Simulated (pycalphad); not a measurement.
CALPHAD calculation (pycalphad, COST 507 light-alloy database (1999)), 1 atm. The data set is of 1999 and partly superseded. Diffusion is slow at the low end, where real alloys seldom reach equilibrium.

Molar enthalpy of Ni-0.8764Cu (wt.%) in equilibrium (SER reference):

```
T (K)  H (kJ/mol)  phases
-----  ----------  ------
1900        72.35  liquid
1825        69.12  liquid
1775        66.97  liquid
1750        65.90  liquid
1725        47.36     fcc
1700        46.39     fcc
1675        45.43     fcc
1600        42.59     fcc
1525        39.80     fcc
1450        37.06     fcc
1375        34.38     fcc
1300        31.75     fcc
1225        29.17     fcc
1150        26.65     fcc
1075        24.17     fcc
1000        21.74     fcc
925         19.36     fcc
850         17.02     fcc
775         14.71     fcc
700         12.42     fcc
625         10.06     fcc
550          7.36     fcc
```

Cooling from 1750 K to 1725 K, across the freezing range, releases 18.5 kJ/mol, or 316 J/g. The slope is 43 J/(mol K) in the liquid and 39 J/(mol K) just below the solidus, where it includes any heat of precipitation. Liquidus 1726 K, solidus 1725 K. Changes were sought between steps of 25 K, so a narrower field can be missed.
